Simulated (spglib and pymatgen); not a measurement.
Space group I4/mmm (No. 139); a = b = 3.645 Å, c = 8.897 Å, α = β = γ = 90.00°

```
atom  site  symmetry       x       y       z
----  ----  --------  ------  ------  ------
Lu      2a     4/mmm  0.0000  0.0000  0.0000
Au      4e       4mm  0.0000  0.0000  0.3361
```

Decompose the zone-centre vibrations into irreducible representations and say which are IR or Raman active.

Point group 4/mmm, 3 atoms in the primitive cell, 9 modes. Γ = A1g + Eg + 2A2u + 2Eu. Acoustic: A2u + Eu. IR active: A2u + Eu. Raman active: A1g + Eg. Silent: none. (Labels as in phonopy's character tables, standard setting.)

Coordinates from mp-1018152 of the Materials Project (computed, not measured). By spglib and pymatgen, symprec 0.01 Å.
